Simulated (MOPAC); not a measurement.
MOPAC input (PM3):

```
PM3 PRECISE GNORM=0.05 LET XYZ CHARGE=1 GEO-OK AUX(PRECISION=9) THREADS=1
C2HN2

N    -0.00000000 1   -0.00000000 1   -1.72022924 1
C    -0.00000000 1   -0.00000000 1   -0.58190494 1
C     0.00000000 1    0.00000000 1    0.78307236 1
N     0.00000000 1    0.00000000 1    1.93863969 1
H    -0.00000000 1   -0.00000000 1   -2.73587765 1
```

From the last part of the output:

```
                                                       MOPAC v23.2.5 Linux

          FINAL HEAT OF FORMATION =        266.52456 KCAL/MOL =    1115.13876 KJ/MOL

          COSMO AREA              =         88.99 SQUARE ANGSTROMS
          COSMO VOLUME            =         69.68 CUBIC ANGSTROMS

          GRADIENT NORM           =          0.04021          =       0.01798 PER ATOM
          IONIZATION POTENTIAL    =         17.300454 EV
          HOMO LUMO ENERGIES (EV) =        -17.300 -6.613
          NO. OF FILLED LEVELS    =          9
          MOLECULAR WEIGHT        =         53.0433         POINT GROUP:  C*v

          MOLECULAR DIMENSIONS (Angstroms)

            Atom       Atom       Distance
            H     5    N     4     4.67638
            N     1    N     4     0.00000
            N     1    H     5     0.00000

          SCF CALCULATIONS        =         14

   ATOM   CHEMICAL          X               Y               Z
  NUMBER   SYMBOL      (ANGSTROMS)     (ANGSTROMS)     (ANGSTROMS)

     1       N         -0.00000000  *  -0.00000000  *  -1.74326052  *
     2       C         -0.00000000  *  -0.00000000  *  -0.58386939  *
     3       C         -0.00000000  *  -0.00000000  *   0.79098035  *
     4       N          0.00000000  *   0.00000000  *   1.95285433  *
     5       H          0.00000000  *   0.00000000  *  -2.72352806  *

                             CARTESIAN COORDINATES

   1    N       -0.000000000    -0.000000000    -1.743260525
   2    C       -0.000000000    -0.000000000    -0.583869387
   3    C       -0.000000000    -0.000000000     0.790980347
   4    N        0.000000000     0.000000000     1.952854333
   5    H        0.000000000     0.000000000    -2.723528055

           Empirical Formula: C2 H N2  =     5 atoms

      MOLECULAR POINT GROUP   :   C*v

                  EIGENVALUES
 -40.94040 -36.23597 -29.63059 -27.27125 -21.63642 -21.63642 -18.24208 -18.24208
 -17.30045  -6.61254  -6.61254  -6.29480  -4.16151  -3.44565  -3.44565  -0.83453
   0.99214

              NET ATOMIC CHARGES AND DIPOLE CONTRIBUTIONS

  ATOM NO.   TYPE          CHARGE      No. of ELECS.   s-Pop       p-Pop
    1          N           0.525261        4.4747     1.21210     3.26264
    2          C           0.164850        3.8351     1.16305     2.67210
    3          C          -0.160365        4.1604     1.16000     3.00037
    4          N           0.272442        4.7276     1.71586     3.01170
    5          H           0.197811        0.8022     0.80219
 DIPOLE           X         Y         Z       TOTAL
 POINT-CHG.     0.000     0.000    -5.744     5.744
 HYBRID         0.000    -0.000    -1.468     1.468
 SUM            0.000    -0.000    -7.213     7.213

          ATOMIC ORBITAL ELECTRON POPULATIONS

     Atom    s        px        py        pz
    1  N   1.21210   1.15335   1.15335   0.95593
    2  C   1.16305   0.88567   0.88567   0.90076
    3  C   1.16000   1.05243   1.05243   0.89552
    4  N   1.71586   0.90855   0.90855   1.19460
    5  H   0.80219

 **********************
 *                    *
 * JOB ENDED NORMALLY *
 *                    *
 **********************

 == MOPAC DONE ==
```

The dipole moment of an ion depends on the origin.
